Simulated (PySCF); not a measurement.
The same groups moved round the core (butadiene amino+boryl). Gas-phase values, no solvent. One relaxed conformer stands for each flexible species; it need not be the lowest. Strings in code marks are SMILES.

Quantity: electronic energy of isomers of C4H8BN relative to `B/C=C(\N)C=C`, in kJ/mol.

Case: `BC(=C)/C=C\N`. Geometry of `N/C=C\C(B)=C` (neutral, multiplicity 1, Å):

```xyz
14

B     -0.8821     1.1241    -0.8556
C     -0.8544    -0.2229    -0.1120
C     -2.0891    -0.7772    -0.0302
C      0.2499    -0.8155     0.6227
C      1.5518    -0.4702     0.6080
N      2.1716     0.5127    -0.1113
H     -1.7890     1.3586    -1.5992
H     -0.0786     2.0002    -0.6820
H     -2.9192    -0.3819    -0.6026
H     -2.3007    -1.6194     0.6262
H      0.0113    -1.6864     1.2257
H      2.2376    -1.0708     1.1978
H      1.6037     1.2573    -0.4781
H      3.0873     0.7914     0.1905
```

Question: What is the computed electronic energy of isomers of C4H8BN relative to `B/C=C(\N)C=C` (PBE-D3(BJ)/def2-TZVP // PBE0-D4/def2-TZVP (PySCF))?

Answer: 44.1 kJ/mol.
